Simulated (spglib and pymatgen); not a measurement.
Space group I4₁/amd, origin choice 1 (No. 141); a = 7.1445 Å, b = 7.1445 Å, c = 6.2565 Å, α = 90.00°, β = 90.00°, γ = 90.00°

```tsv
atom	site	symmetry	x	y	z
Pr	4a	-4m2	0.0000	0.0000	0.0000
P	4b	-4m2	0.0000	0.0000	0.5000
O	16h	.m.	0.3297	0.0000	0.0989
```

**Question.** Compute the powder pattern for Cu Kα radiation (λ = 1.54184 Å).

**Answer.** Simulated powder pattern, Cu Kα, λ = 1.54184 Å (kinematic, ideal powder, no thermal factors, no anomalous dispersion; the 30 strongest lines at most, above 1 %, up to 2θ = 90°):

```csv
2θ (°),d (Å),I/Imax (%),hkl
18.85,4.707,44,(101)
24.93,3.572,100,(200)
31.44,2.846,21,(211)
33.70,2.660,67,(112)
35.54,2.526,20,(220)
38.24,2.353,4.1,(202)
40.53,2.226,20,(301)
45.30,2.002,13,(103)
48.17,1.889,21,(321)
49.78,1.832,52,(312)
51.14,1.786,14,(400)
52.39,1.746,10,(213)
54.99,1.670,5.0,(411)
57.71,1.598,11,(420)
58.86,1.569,2.3,(303)
62.65,1.483,15,(332)
65.10,1.433,9.6,(204)
67.20,1.393,8.6,(431)+(501)
70.68,1.333,4.1,(413)
70.86,1.330,11,(224)
74.15,1.279,13,(512)
75.24,1.263,2.8,(440)
80.70,1.191,4.8,(600)
81.69,1.179,3.2,(503)+(433)
81.86,1.177,5.1,(404)
82.85,1.165,3.5,(215)
85.02,1.141,11,(532)
86.07,1.130,5.8,(620)
87.05,1.119,2.5,(523)
87.23,1.118,12,(424)
```

Coordinates from mp-1102008 of the Materials Project (computed, not measured). (spglib and pymatgen; tolerance 0.01 Å.)
